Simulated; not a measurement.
One thermal frame of KZnF3 (cubic perovskite), cell K8Zn8F24, with the crystal as the starting point [in the run: it stayed crystalline; mean temperature 298 K (target 300 K); density 3.74 g/cm³, volume +8 % from the start crystal's], 300 K, computed (plane waves, PAW) at several levels on the same positions and k-sampling (Γ only); no spin polarisation or spin-orbit coupling.

Warnings of the HSE06 run: stress exchange threshold loose, stress scf threshold loose. 

The frame comes from MD with PBE. The base level is PBE (cutoff 420 eV), whose static pressure on this k-sampling is 0.0 GPa. On the run's last frame a denser k-mesh moved the forces by 0.004 eV/Å rms, the static pressure by 0.00 GPa and the free energy by 0 meV/atom, which is about how far such values are converged. That check is the base level's; hybrids converge more slowly with the size of the cell. Differences between levels on one k-sampling err less than the absolute values. Cutoffs of the other levels: 500 eV for r2SCAN, the files' default (420 eV for most) otherwise. Volume per atom 14.34 Å³.

| level | static pressure less the base's (GPa) | rms force change from the base (eV/Å) | gap at the supercell's Γ (eV) | cost |
|---|---|---|---|---|
| PBE | 0 | 0 | 3.49 | (base) |
| r2SCAN | (withheld) | 0.04 | (withheld) | about 40 core-seconds (a rough figure) |
| HSE06 | (withheld) | (withheld) | (withheld) | very roughly 2.1 core-minutes |

Problem. Fill in the missing entries.

Solution. 
- r2SCAN, static pressure less the base's (GPa): -4.2
- r2SCAN, gap at the supercell's Γ (eV): 4.23
- HSE06, static pressure less the base's (GPa): -2.4
- HSE06, rms force change from the base (eV/Å): 0.04
- HSE06, gap at the supercell's Γ (eV): 5.87

The program is a first-principles code.
